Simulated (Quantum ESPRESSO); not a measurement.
Cs2KSbF6, space group I4/mmm (No. 139):

```xyz
10
Lattice="0.0000 4.7732 4.9179 4.7732 0.0000 4.9179 4.7732 4.7732 0.0000" Properties=species:S:1:pos:R:3 pbc="T T T"
K      4.7732     4.7732     4.9179
Cs     7.1599     7.1599     7.3768
Cs     2.3866     2.3866     2.4589
Sb     0.0000     0.0000     0.0000
F      2.2067     4.7732     4.9179
F      7.3398     4.7732     4.9179
F      4.7732     2.2067     4.9179
F      4.7732     7.3398     4.9179
F      4.7732     4.7732     2.2375
F      4.7732     4.7732     7.5983
```
The cell was made here from a computed Materials Project entry: strained by +2 % along the cube axis and by -1 % across it, atoms relaxed (PBE without dispersion, pw.x of a modified build of Quantum ESPRESSO, symmetry kept). The parent is Cs2KSbF6 in Fm-3m; whether this form has been observed was not checked. Stability against distortions was not tested.

```
site  Wyckoff letter  site symmetry
----  --------------  -------------
K                  b          4/mmm
Cs                 d           -4m2
Sb                 a          4/mmm
F1                 h            m2m
F2                 e            4mm
```

Cores are frozen. Against all-electron runs on small test molecules, this scheme's |Vzz| missed by +10 % on K, −6 to +4 % (−29 % in KF) on F. Sb had no test against all-electron runs. Spin–orbit coupling is left out, a limit on Sb.

Task: Where does symmetry force the field gradient to vanish or to be axial, and what does a PBE PAW density (pw.x of Quantum ESPRESSO, JTH datasets) with the all-electron reconstruction of Petrilli and co-workers give?

Result: 
```csv
site,by symmetry,Vzz (a.u.),η_Q
K,"axial, η = 0 (an axis of order 3 or more)",0.116,0.00
Cs,"axial, η = 0 (an axis of order 3 or more)",under 0.02,–
Sb,"axial, η = 0 (an axis of order 3 or more)",0.157,0.00
F1,η is free,0.496,0.05
F2,"axial, η = 0 (an axis of order 3 or more)",0.525,0.00
```
